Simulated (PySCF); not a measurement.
SMILES CC(C)CC(=O)O (C₅H₁₀O₂) at its GFN2-xTB optimised geometry (Å):

```
17

C      1.5618    -1.5410     0.2820
C      1.0349    -0.1372     0.0000
C      1.5638     0.3781    -1.3358
C     -0.4971    -0.1372     0.0000
C     -1.0724     1.2546     0.0000
O     -0.5601     2.2352     0.4673
O     -2.2817     1.2878    -0.5810
H      2.6490    -1.5424     0.2859
H      1.2217    -2.2352    -0.4838
H      1.2165    -1.8986     1.2494
H      1.3702     0.5396     0.7920
H      1.2076     1.3883    -1.5209
H      1.2335    -0.2635    -2.1508
H      2.6509     0.3956    -1.3315
H     -0.8673    -0.6273     0.9051
H     -0.8946    -0.6798    -0.8587
H     -2.6490     2.1853    -0.5486
```

Calculation: B3LYP/def2-SVP (PySCF). Cells within 0.4 Å of a nucleus heavier than hydrogen are left out (blank, or x).

Map of the log10 of the electron density (e/bohr³), floored at −4 on the plane z = 0.0 Å:

```
|0000000000000000000000000|
|0000000000000000000000000|
|0000000000000000000000000|
|0000000013332100000000000|
|0000122245555310000000000|
|0001344456787531000000000|
|0002466668998642000000000|
|0003577778998643210000000|
|0003578889997644332100000|
|001357999xx86555543210000|
|0003578889987677754320000|
|0002456678998889864321000|
|0000244568xx99xx865321000|
|00000134689x99xx875432000|
|0000002357887789877643100|
|0000001245666689988753100|
|0000000134444689x98764100|
|0000000012234689987653100|
|0000000000123578765532000|
|0000000000012456543320000|
|0000000000001234332100000|
|0000000000000112110000000|
|0000000000000000000000000|
|0000000000000000000000000|
|0000000000000000000000000|
```
Scale: ten equal steps from -4.00 (start of '0') to -0.388 (end of '9'), in the order '0123456789'; x runs from -5.00 to 5.00, y from -5.00 (bottom) to 5.00 (top).
